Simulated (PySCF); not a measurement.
Gas-phase reaction: Si2H5 + 2 SiH2F2 = 4 SiHF + 5 H

Method: PySCF energies plus ideal-gas RRHO corrections (1 bar). † marks an energy on the PBE0/def2-TZVP geometry and frequencies; other levels use their own. MP2 freezes the core. 6-31G* has spherical d functions here. Open shells (unrestricted): Si2H5 (multiplicity 2), H (multiplicity 2); the rest are closed-shell singlets. B3LYP is the form with VWN-RPA correlation. Si2H5, SiHF: computed as isolated molecules; such fragments, hydroxides, amides, oligomers or adducts are transient or little studied in the gas. MP2 isn't extrapolated to the basis-set limit; its ΔH°(298 K) is 1714.4 kJ in def2-SVP and 1776.2 kJ in def2-TZVPP. The harmonic model lacks anharmonicity and excited electronic states, which grow with temperature; levels with a mode under 35 cm⁻¹ are left out. Internal rotation in Si2H5 is treated as a harmonic vibration of one conformer, which makes the entropy rough.

```
level               ΔE electronic, kJ  ΔH°(298 K), kJ  ΔS°(298 K), J/K  ΔG°(2500 K), kJ
------------------  -----------------  --------------  ---------------  ---------------
B3LYP/6-31G*                     1871            1766              714              -92
BLYP/def2-TZVP†                  1792            1688              713             -164
HF/6-31G*                        1666            1553              718             -327
M06-2X/def2-TZVP†                1879            1776              713              -76
MP2/def2-SVP†                    1818            1714              713             -138
MP2/def2-TZVPP†                  1879            1776              713              -76
PBE0/def2-TZVP                   1890            1786              713              -66
ωB97X-V/def2-TZVP†               1913            1809              713              -43
```
ΔH° is lowest at HF/6-31G* and highest at ωB97X-V/def2-TZVP†. No reference value is set beside these.
